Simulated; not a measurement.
We look at the energy of configuration A over configuration B. The value is E(A) − E(B).

Cell A: a slab of composition Cr4Br12, 16 atoms, hexagonal cell of 6.30 Å (34.4 Å²), symmetry P-31m within 0.02 Å, 9.1 Å thick under 16 Å of vacuum, in-plane vectors held at the given values, so it may be strained; planes from bottom to top: (Br3 | Cr2 | Br3) × 2, in two parts with no bond between them, 3.3 Å apart at the widest; a model cell; spin state with PBE: parallel moments, net moment 12.0 μB a cell, k-point mesh 6×6×1.
```yaml
crystal:
  lattice:
    - [6.30000, 0.00000, 0.00000]
    - [-3.15000, 5.45596, 0.00000]
    - [0.00000, 0.00000, 25.08183]
  atoms:
    - { symbol: Cr, position: [0.33333, 0.66667, 0.37674] }
    - { symbol: Cr, position: [0.66667, 0.33333, 0.37674] }
    - { symbol: Br, position: [0.34940, 0.00000, 0.43373] }
    - { symbol: Br, position: [0.00000, 0.34940, 0.43373] }
    - { symbol: Br, position: [0.65060, 0.65060, 0.43373] }
    - { symbol: Br, position: [0.64763, 0.00000, 0.31922] }
    - { symbol: Br, position: [0.00000, 0.64763, 0.31922] }
    - { symbol: Br, position: [0.35237, 0.35237, 0.31922] }
    - { symbol: Cr, position: [0.33333, 0.66667, 0.62326] }
    - { symbol: Cr, position: [0.66667, 0.33333, 0.62326] }
    - { symbol: Br, position: [0.35237, 0.00000, 0.68078] }
    - { symbol: Br, position: [0.00000, 0.35237, 0.68078] }
    - { symbol: Br, position: [0.64763, 0.64763, 0.68078] }
    - { symbol: Br, position: [0.65060, 0.00000, 0.56627] }
    - { symbol: Br, position: [0.00000, 0.65060, 0.56627] }
    - { symbol: Br, position: [0.34940, 0.34940, 0.56627] }
```

Cell B: a slab of composition Cr4Br12, 16 atoms, hexagonal cell of 6.30 Å (34.4 Å²), symmetry P-3 within 0.02 Å, 9.0 Å thick under 16 Å of vacuum, in-plane vectors held at the given values, so it may be strained; planes from bottom to top: (Br3 | Cr2 | Br3) × 2, in two parts with no bond between them, 3.2 Å apart at the widest; a model cell; spin state with PBE: parallel moments, net moment 12.0 μB a cell, k-point mesh 6×6×1.
```xyz
16
Lattice="6.3000 0.0000 0.0000 -3.1500 5.4560 0.0000 0.0000 0.0000 25.0818" Properties=species:S:1:pos:R:3 pbc="T T T"
Cr     0.0000     3.6373     9.4814
Cr     3.1500     1.8187     9.4853
Br     2.2078    -0.0025    10.9168
Br    -1.1017     1.9133    10.9168
Br     2.0439     3.5452    10.9168
Br     4.0845     0.0014     8.0423
Br    -2.0435     3.5366     8.0423
Br     1.1090     1.9179     8.0423
Cr     3.1500     1.8187    15.5965
Cr     6.3000     0.0000    15.6005
Br     2.2155     3.6359    17.0396
Br     2.0435     0.1007    17.0396
Br     5.1910     1.7194    17.0396
Br     4.0922     3.6398    14.1650
Br     1.1017     1.7240    14.1650
Br     4.2561     0.0921    14.1650
```

Plane-wave PAW calculations with the program, its default PAW set, cutoff 420 eV, 500 eV for r2SCAN. The structures are at rest with PBE+D3(BJ), within the held lattices; other levels are single points on them. HSE06 runs on coarser k-point meshes, mended by the PBE difference between the two meshes. Neutral cells; Fermi-Dirac smearing of at most 0.05 eV in the solids, energies taken to zero width. The lattices are those relaxed with PBE+D3(BJ) or held as stated, so at other levels the solids can be strained, which adds to the spread. A dispersion term (D3(BJ), or D4 for r2SCAN) was computed beside these levels and is taken off wherever the name lacks it. No zero-point or thermal terms. The structures are the rest points that the relaxations reached, not proven lowest. The d electrons get no Hubbard U. Spin states are those reached from the starting moments, not proven ground states. Values are for these cell sizes. Cell A has symmetry P-31m within 0.02 Å and got no random move, so less symmetric positions, which may lie lower, weren't tried. Cell B has symmetry P-3 within 0.02 Å and got no random move, so less symmetric positions, which may lie lower, weren't tried.

**Question.** Give the value at the level r2SCAN+D4.

**Answer.** 0.03 eV for A less B, too close to call.

**Question.** How does the value move with the functional?

**Answer.** 
| Method | value (eV) | less r2SCAN+D4 |
|---|---|---|
| PBE | 0.01 | -0.02 |
| PBE+D3(BJ) | 0.03 | 0.00 |
| r2SCAN | 0.02 | -0.01 |
| HSE06 | 0.00 | -0.03 |

The levels shown span only 0.03 eV, too little to tell them apart.
